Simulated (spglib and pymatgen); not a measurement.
**BaCdGaF7 in C2/c**

```cif
data_Ba8Cd8F56Ga8
_chemical_formula_sum 'Ba8 Cd8 Ga8 F56'
_space_group_name_H-M_alt 'C2/c'
_space_group_IT_number 15
_space_group_name_Hall '-C 2yc'
_cell_length_a 13.91219
_cell_length_b 5.36480
_cell_length_c 15.01098
_cell_angle_alpha 90.000
_cell_angle_beta 91.779
_cell_angle_gamma 90.000
loop_
_atom_site_label
_atom_site_type_symbol
_atom_site_symmetry_multiplicity
_atom_site_Wyckoff_symbol
_atom_site_fract_x
_atom_site_fract_y
_atom_site_fract_z
_atom_site_occupancy
Ba1 Ba 8 f 0.19190 0.03530 0.12350 1
Cd1 Cd 4 e 0.00000 0.54690 0.25000 1
Cd2 Cd 4 b 0.00000 0.50000 0.00000 1
Ga1 Ga 8 f 0.37800 0.48900 0.12490 1
F1 F 8 f 0.00510 0.11350 0.65310 1
F2 F 8 f 0.33930 0.28060 0.22220 1
F3 F 8 f 0.36430 0.19610 0.04950 1
F4 F 8 f 0.25180 0.04990 0.40700 1
F5 F 8 f 0.08790 0.15710 0.48050 1
F6 F 8 f 0.12320 0.27010 0.30030 1
F7 F 8 f 0.06160 0.39530 0.12920 1
```

Question: Decompose the zone-centre vibrations into irreducible representations and say which are IR or Raman active.

Answer: Point group 2/m, 40 atoms in the primitive cell, 120 modes. Γ = 28Ag + 29Bg + 31Au + 32Bu. Acoustic: Au + 2Bu. IR active: 30Au + 30Bu. Raman active: 28Ag + 29Bg. Silent: none. (Labels as in phonopy's character tables, standard setting.)

The structure is the DFT-relaxed one (GGA, GGA+U or r2SCAN) of Materials Project entry mp-621924. By spglib and pymatgen, symprec 0.01 Å.
